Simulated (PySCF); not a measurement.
Gas-phase reaction: 2 InBr3 + O = In2O + 3 Br2

Method: PySCF energies (xtb for GFN2) plus ideal-gas RRHO corrections (1 bar). † marks an energy on the PBE0/def2-TZVP geometry and frequencies; other levels use their own. MP2 and CCSD(T) freeze the core. Open shells (unrestricted): O (multiplicity 3, electronic degeneracy 9); the rest are closed-shell singlets. GFN2 has no spin-polarisation term. Spin-orbit splitting is ignored; it lowers the true energy and changes the entropy of O. In: scalar-relativistic def2 core potential, no spin-orbit coupling. Br: all electrons, no relativistic terms. MP2 isn't extrapolated to the basis-set limit; its ΔH°(298 K) is 466.2 kJ in def2-SVP and 353.3 kJ in def2-TZVPP. CCSD(T) isn't extrapolated to the basis-set limit; its ΔH°(298 K) is 434.4 kJ in def2-SVP and 368.7 kJ in def2-TZVPP. The harmonic model lacks anharmonicity and excited electronic states, which grow with temperature; levels with a mode under 35 cm⁻¹ are left out. Soft modes under 120 cm⁻¹ make the harmonic entropy rough for InBr3, In2O. Warning, large T1 diagnostic: In2O (CCSD(T)/def2-TZVPP†).

ΔH° and ΔS° at 298 K: CCSD(T)/def2-TZVPP† 369 kJ, 129 J/K; GFN2-xTB -250 kJ, 109 J/K; MP2/def2-SVP† 466 kJ, 129 J/K.

Problem. With the heat capacities included, give log10 K (1 bar) at 1000, 1200, 1400, 1800, 2500 K from CCSD(T)/def2-TZVPP†, GFN2-xTB, MP2/def2-SVP†.

Solution. 
```csv
T (K),CCSD(T)/def2-TZVPP†,GFN2-xTB,MP2/def2-SVP†
1000,-12.9,18.4,-18.0
1200,-9.8,16.1,-14.1
1400,-7.6,14.5,-11.3
1800,-4.7,12.2,-7.5
2500,-1.9,10.0,-4.0
```
